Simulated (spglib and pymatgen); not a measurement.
# Yb₄As₆Rh₇: one structure

```yaml
crystal:
  lattice:
    - [-4.17617, 4.17617, 4.17617]
    - [4.17617, -4.17617, 4.17617]
    - [4.17617, 4.17617, -4.17617]
  atoms:
    - { symbol: Yb, position: [0.50000, 0.50000, 0.50000] }
    - { symbol: Yb, position: [0.50000, 0.00000, 0.00000] }
    - { symbol: Yb, position: [0.00000, 0.00000, 0.50000] }
    - { symbol: Yb, position: [0.00000, 0.50000, 0.00000] }
    - { symbol: As, position: [0.67984, 0.00000, 0.67984] }
    - { symbol: As, position: [0.32016, 0.00000, 0.32016] }
    - { symbol: As, position: [0.00000, 0.32016, 0.32016] }
    - { symbol: As, position: [0.00000, 0.67984, 0.67984] }
    - { symbol: As, position: [0.67984, 0.67984, 0.00000] }
    - { symbol: As, position: [0.32016, 0.32016, 0.00000] }
    - { symbol: Rh, position: [0.50000, 0.75000, 0.25000] }
    - { symbol: Rh, position: [0.50000, 0.25000, 0.75000] }
    - { symbol: Rh, position: [0.75000, 0.50000, 0.25000] }
    - { symbol: Rh, position: [0.25000, 0.50000, 0.75000] }
    - { symbol: Rh, position: [0.25000, 0.75000, 0.50000] }
    - { symbol: Rh, position: [0.75000, 0.25000, 0.50000] }
    - { symbol: Rh, position: [0.00000, 0.00000, 0.00000] }
```

### Question
Compute the reciprocal basis b1, b2, b3 (a_i·b_j = 2π δ_ij).

### Answer
rows in 1/Å:
```
0.0000  0.7523  0.7523
0.7523  0.0000  0.7523
0.7523  0.7523  0.0000
```

Zone volume 0.8514 Å⁻³.

### Question
How many irreducible k-points remain of a Γ-centred 4×4×4 mesh, with time reversal?

### Answer
8 of 64.

Structure: Materials Project mp-22062, relaxed with DFT. Analysis: spglib and pymatgen, 0.01 Å.
